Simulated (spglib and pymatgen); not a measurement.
A powder of Ti$_{4}$O$_{5}$ is tetragonal.

Simulated powder pattern, Cu Kα, λ = 1.54184 Å (kinematic, ideal powder, no thermal factors, no anomalous dispersion; the 18 strongest lines at most, above 1 %, up to 2θ = 90°):

```tsv
2θ (°)	I/Imax (%)
18.98	16
25.34	38
26.97	20
37.34	56
38.51	2.9
43.27	100
43.61	48
47.96	2.3
52.03	5.7
54.72	13
62.04	9.1
62.85	24
63.12	54
75.44	11
75.93	7.1
79.61	21
81.80	4.5
88.53	2.8
```

What lattice and cell parameters give these lines?

Centring I, a = 6.6123 Å, b = 6.6123 Å, c = 4.1506 Å, α = 90.00°, β = 90.00°, γ = 90.00°. Lines: 18.98° (110), 25.34° (101), 26.97° (200), 37.34° (211)+(121), 38.51° (220), 43.27° (130)+(310), 43.61° (002), 47.96° (112), 52.03° (202), 54.72° (231)+(321), 62.04° (411)+(141), 62.85° (420)+(240), 63.12° (132)+(312), 75.44° (341)+(501), 75.93° (213)+(123), 79.61° (422)+(242), 81.80° (521)+(251), 88.53° (233)+(323). The structure behind the pattern has space group I4/m (No. 87); the lines alone need not fix it.

Coordinates from mp-10734 of the Materials Project (computed, not measured). (spglib and pymatgen; tolerance 0.01 Å.)
